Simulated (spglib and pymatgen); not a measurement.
Ca2Ni3Ge2: a form to analyse

```cif
data_Ca4Ge4Ni6
_chemical_formula_sum 'Ca4 Ni6 Ge4'
_space_group_name_H-M_alt 'P 1'
_space_group_IT_number 1
_cell_length_a 9.04309
_cell_length_b 3.99254
_cell_length_c 7.02860
_cell_angle_alpha 90.000
_cell_angle_beta 90.000
_cell_angle_gamma 90.000
loop_
_space_group_symop_operation_xyz
  'x, y, z'
loop_
_atom_site_label
_atom_site_type_symbol
_atom_site_fract_x
_atom_site_fract_y
_atom_site_fract_z
_atom_site_occupancy
Ca1 Ca 0.25000 0.00000 0.83050 1
Ca2 Ca 0.75000 0.00000 0.16950 1
Ca3 Ca 0.00000 0.50000 0.50000 1
Ca4 Ca 0.50000 0.50000 0.50000 1
Ni1 Ni 0.25000 0.50000 0.18474 1
Ni2 Ni 0.75000 0.50000 0.81526 1
Ni3 Ni 0.07317 0.00000 0.15336 1
Ni4 Ni 0.92683 0.00000 0.84664 1
Ni5 Ni 0.42683 0.00000 0.15336 1
Ni6 Ni 0.57317 0.00000 0.84664 1
Ge1 Ge 0.25000 0.00000 0.39960 1
Ge2 Ge 0.75000 0.00000 0.60040 1
Ge3 Ge 0.00000 0.50000 0.00000 1
Ge4 Ge 0.50000 0.50000 0.00000 1
```

Question: Find the space group, the conventional cell and the occupied Wyckoff positions.

Answer: Orthorhombic, point group mmm, Pearson symbol oP14; the primitive cell holds 14 atoms. Sites, in one of the equivalent choices of origin:

Space group Pmma (No. 51); a = 9.0431 Å, b = 3.9925 Å, c = 7.0286 Å, α = 90.00°, β = 90.00°, γ = 90.00°

```tsv
atom	site	symmetry	x	y	z
Ca	2e	mm2	0.7500	0.0000	0.1695
Ca	2d	.2/m.	0.5000	0.5000	0.5000
Ni	2f	mm2	0.2500	0.5000	0.1847
Ni	4i	.m.	0.0732	0.0000	0.1534
Ge	2e	mm2	0.2500	0.0000	0.3996
Ge	2b	.2/m.	0.0000	0.5000	0.0000
```

Structure: Materials Project mp-1104825, relaxed with DFT. Worked out with spglib and pymatgen to 0.01 Å.
